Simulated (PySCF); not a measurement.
Gas-phase reaction: 4 AlHCl2 + 2 AlH = 4 AlCl2 + Al2H6

Computed with PySCF and rigid-rotor harmonic-oscillator thermochemistry at 1 bar. † marks an energy on the PBE0/def2-TZVP geometry and frequencies; other levels use their own. CCSD(T) freezes the core. 6-31G* has spherical d functions here. Open shells (unrestricted): AlCl2 (multiplicity 2); the rest are closed-shell singlets. B3LYP is the form with VWN-RPA correlation. AlHCl2, Al2H6: computed as isolated molecules; such fragments, hydroxides, amides, oligomers or adducts are transient or little studied in the gas. CCSD(T) isn't extrapolated to the basis-set limit.

```csv
level,"ΔH°(298 K), kJ"
B3LYP/def2-TZVP†,___
BLYP/def2-TZVP†,___
CCSD(T)/def2-TZVPP†,160
HF/6-31G*,71
HF/def2-TZVP†,62
PBE0/def2-QZVP†,86
PBE0/def2-TZVP,88
r2SCAN/def2-TZVP†,45
LDA/def2-TZVP†,___
ωB97M-V/def2-TZVP†,___
```

**Question.** Complete the blanks.

**Answer.** 
- B3LYP/def2-TZVP†, ΔH°(298 K), kJ: 138
- BLYP/def2-TZVP†, ΔH°(298 K), kJ: 137
- LDA/def2-TZVP†, ΔH°(298 K), kJ: 78
- ωB97M-V/def2-TZVP†, ΔH°(298 K), kJ: 183
